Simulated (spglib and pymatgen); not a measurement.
Space group Pnma (No. 62); a = 7.574 Å, b = 4.594 Å, c = 7.725 Å, α = β = γ = 90.00°

| atom | site | symmetry | x | y | z |
|---|---|---|---|---|---|
| Ce | 4c | .m. | 0.0099 | 0.7500 | 0.1946 |
| Al | 4c | .m. | 0.3288 | 0.2500 | 0.0814 |
| Au | 4c | .m. | 0.2020 | 0.2500 | 0.4085 |

Which lines does a powder of this crystal give with Fe Kα radiation (λ = 1.93735 Å)?

Simulated powder pattern, Fe Kα, λ = 1.93735 Å (kinematic, ideal powder, no thermal factors, no anomalous dispersion; the 30 strongest lines at most, above 1 %, up to 2θ = 90°):

```csv
2θ (°),d (Å),I/Imax (%),hkl
32.12,3.501,76,(111)
32.70,3.441,39,(102)
33.10,3.400,7.7,(201)
38.72,2.922,6.3,(210)
41.19,2.754,47,(112)
41.52,2.733,100,(211)
41.98,2.704,31,(202)
46.82,2.438,8.6,(103)
47.61,2.400,28,(301)
49.89,2.297,39,(020)
51.10,2.246,48,(013)
54.18,2.127,8.2,(311)
54.56,2.113,7.5,(302)
60.19,1.932,8.5,(213)
60.94,1.910,15,(122)
61.54,1.894,6.1,(400)
62.35,1.871,5.4,(104)
65.01,1.803,5.4,(303)
67.19,1.751,26,(222)+(410)
71.44,1.659,18,(321)
77.05,1.555,5.8,(322)
78.84,1.525,5.4,(403)
79.57,1.514,6.7,(105)
82.22,1.473,6.4,(131)
83.06,1.461,5.6,(420)
83.49,1.455,22,(314)
84.72,1.438,7.3,(115)
86.17,1.418,5.4,(323)
87.65,1.399,6.3,(132)
87.87,1.396,14,(231)
```

The structure is the DFT-relaxed one (GGA, GGA+U or r2SCAN) of Materials Project entry mp-1102423. Worked out with spglib and pymatgen to 0.01 Å.
